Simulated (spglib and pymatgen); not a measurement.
Space group Cmmm (No. 65); a = 3.0746 Å, b = 4.4481 Å, c = 4.2290 Å, α = β = γ = 90.00°

| atom | site | symmetry | x | y | z |
|---|---|---|---|---|---|
| V | 2c | mmm | 0.0000 | 0.5000 | 0.5000 |
| Mo | 2a | mmm | 0.0000 | 0.0000 | 0.0000 |

Q: Generate every atomic position in the conventional cell.

A: 4 atoms, in fractional coordinates:

```json
[
 {"atom": "V", "x": "0.0000", "y": "0.5000", "z": "0.5000"},
 {"atom": "V", "x": "0.5000", "y": "0.0000", "z": "0.5000"},
 {"atom": "Mo", "x": "0.0000", "y": "0.0000", "z": "0.0000"},
 {"atom": "Mo", "x": "0.5000", "y": "0.5000", "z": "0.0000"}
]
```

Structure: Materials Project mp-1216323, relaxed with DFT. By spglib and pymatgen, symprec 0.01 Å.
